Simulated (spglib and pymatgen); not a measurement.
Space group Pm-3m (No. 221); a = b = c = 4.0068 Å, α = β = γ = 90.00°

```
atom  site  symmetry       x       y       z
----  ----  --------  ------  ------  ------
Ag      1a      m-3m  0.0000  0.0000  0.0000
Pt      3c    4/mm.m  0.0000  0.5000  0.5000
```

Task: How many optical modes are there at Γ, of which symmetry, and which show in IR and Raman spectra?

Result: Point group m-3m, 4 atoms in the primitive cell, 12 modes. Γ = 3T1u + T2u. Acoustic: T1u. IR active: 2T1u. Raman active: none. Silent: T2u. (Labels as in phonopy's character tables, standard setting.)

Structure: Materials Project mp-30353, relaxed with DFT. Analysis: spglib and pymatgen, 0.01 Å.
